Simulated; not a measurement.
Worked example: self-consistent single point of MgAl2O4 (Fd-3m, 14 atoms in the cell) in the unnamed code.

Level of theory: PBE0, default PAW files made with PBE (plane waves; the unnamed code).

```yaml
crystal:
  lattice:
    - [0.00000, 3.95980, 3.95980]
    - [3.95980, 0.00000, 3.95980]
    - [3.95980, 3.95980, 0.00000]
  atoms:
    - { symbol: Mg, position: [0.25000, 0.25000, 0.25000] }
    - { symbol: Mg, position: [0.00000, 0.00000, 0.00000] }
    - { symbol: Al, position: [0.12500, 0.62500, 0.62500] }
    - { symbol: Al, position: [0.62500, 0.62500, 0.12500] }
    - { symbol: Al, position: [0.62500, 0.12500, 0.62500] }
    - { symbol: Al, position: [0.62500, 0.62500, 0.62500] }
    - { symbol: O, position: [0.86128, 0.86128, 0.86128] }
    - { symbol: O, position: [0.83384, 0.38872, 0.38872] }
    - { symbol: O, position: [0.86128, 0.86128, 0.41616] }
    - { symbol: O, position: [0.38872, 0.83384, 0.38872] }
    - { symbol: O, position: [0.41616, 0.86128, 0.86128] }
    - { symbol: O, position: [0.38872, 0.38872, 0.38872] }
    - { symbol: O, position: [0.86128, 0.41616, 0.86128] }
    - { symbol: O, position: [0.38872, 0.38872, 0.83384] }
```

Reference input (self-consistent single point, DFT, PBE0, plane waves, default PAW files made with PBE): basis.ecutwfc = 420 eV; kpoints.mp_grid.grid = 3 3 3; hamiltonian.xc = pbe0; hamiltonian.pseudopotentials = {kind: paw} (the program's default PAW files); scf.occupations.method = fermi_dirac; scf.occupations.width = 0.05 eV. This run's input differs from it in these lines:

Input for the unnamed code:
```diff
@@ -22,3 +22,3 @@
 basis:
-  ecutwfc: 420.0 eV
+  ecutwfc: 335.0 eV
 kpoints:
```

Output, abridged:

```
   [... inner SCF lines left out ...]
SCF 1 stopped early in 2 iterations: F = -10556.737974 eV  dr2 = 2.52e-3
Functional: x = 0.75 pbe(κ = 0.804, μ = 0.2195149727645171) + 0.25 exact, c = pbe(β = 0.06672455060314922)
Exchange kernel: α = 0.2500, full range, Wigner–Seitz truncation, v(0) = 7765.8092 eV·Å³, q-mesh 3×3×3, nearest image of the exchange supercell L = 16.80 Å, …
SCF 2 stopped early in 5 iterations: F = -10560.795478 eV  dr2 = 9.81e-6
hybrid outer 1: dexx = +2.524e-2 eV, tail = 1.26e-4 eV
Exchange kernel: α = 0.2500, full range, Wigner–Seitz truncation, v(0) = 7765.8092 eV·Å³, q-mesh 3×3×3, nearest image of the exchange supercell L = 16.80 Å, …
SCF 3 converged in 4 iterations: F = -10560.795721 eV  dr2 = 2.22e-9
hybrid outer 2: dexx = +1.472e-6 eV, tail = 4.18e-8 eV, Δε = 2.79e-3 eV (about 8.40e-5 eV left of the loop's levels), ΔF = 4.80e-3 eV/Å (tail 6.54e-4)
hybrid SCF converged: 2 outer / 9 inner (+2 warm-up), last move |dexx| = 1.47e-6 eV, tail = 4.18e-8 eV
Stability not checked (fock_operator)
Free energy (F): -10560.795721 eV
Frozen-core exchange: fock
Internal energy: -10560.795721 eV  (E = F + TS)
E sigma→0 (E₀):  -10560.795721 eV
Fermi energy:    10.008948 eV
--- Forces (eV/Å), atoms counted from 1 ---
  atom   1  Mg     0.00000000    -0.00000000     0.00000000
  atom   2  Mg    -0.00000000    -0.00000000    -0.00000000
  atom   3  Al     0.00000000     0.00000000     0.00000000
  atom   4  Al     0.00000000    -0.00000000     0.00000000
   [... lines left out ...]
  atom  14  O      0.19331246     0.19331246    -0.19331246
--- Stress (GPa, compression-positive) ---
       13.689165      -0.000000       0.000000
       -0.000000      13.689165       0.000000
        0.000000       0.000000      13.689165
  P = ⅓ Tr σ = 13.6892 GPa (136.892 kbar)
  The stress holds the Pulay correction. Without it, at fixed plane waves, as pw.x and ABINIT print it: P = 3.2076 GPa
```

The run converged, with 11 iterations in all over 3 SCF loops. Against the reference run the free energy goes up by 74.4 meV/atom, the pressure goes from 14.02 to 13.69 GPa, the largest force goes from 0.405 to 0.335 eV/Å and the gap on the mesh goes from 8.568 to 8.552 eV.

The starting cell comes from a database of computed structures (which also holds hypothetical and non-ambient phases and stackings), without a prior relaxation at this level. Its lattice was rescaled by a random factor within 2.5 % of one. The unnamed code's pressure includes its estimate of the finite-basis (Pulay) stress. Without the estimate this run gives 3.21 GPa. The cutoff lies below the one recommended for these files.
